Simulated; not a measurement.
Input for the program: R-SVWN5/def2-TZVPP on C4H6 (SMILES C=C1CC1).

Input for the program:
```yaml
crystal:
  periodic: [false, false, false]
  atoms:
    - {symbol: C, position_ang: [1.62475358, 0.21418419, 0.34787429]}
    - {symbol: C, position_ang: [0.34896952, 0.04597132, 0.07481049]}
    - {symbol: C, position_ang: [-0.95759235, 0.64890939, -0.18240517]}
    - {symbol: C, position_ang: [-0.75630657, -0.87484610, -0.18450101]}
    - {symbol: H, position_ang: [2.29239617, -0.63141777, 0.46366185]}
    - {symbol: H, position_ang: [2.04993841, 1.20386749, 0.46590614]}
    - {symbol: H, position_ang: [-1.50452472, 1.08382110, 0.64640687]}
    - {symbol: H, position_ang: [-1.12981828, 1.13574254, -1.13558278]}
    - {symbol: H, position_ang: [-1.17138045, -1.43908565, 0.64287241]}
    - {symbol: H, position_ang: [-0.79643531, -1.38714650, -1.13904308]}
basis:
  gaussian:
    orbitals: def2-TZVPP
hamiltonian:
  xc: {name: SVWN5}
scf: {lower_state_search: off}
```

The head of its log:

```
WARN dft: RAYON_NUM_THREADS=2 ignored (pool sized by the plan → 2); use --threads N
Functional definition: SVWN5
these checks for a lower state are left out or cut short: stability, starts, cluster_reference, orbital_swaps, neighbouring_geometries, increment
integrals: 0.09 GiB planned
1074 factors; their error is unknown
mean field: 0.86 GiB planned
mean field evaluation 1: about -4191.4233 eV, gradient 7.6e1 eV
mean field evaluation 2: about -4167.6886 eV, gradient 1.2e2 eV
```

Problem. What total energy does the run end on?

Solution. -154.5539 hartree.
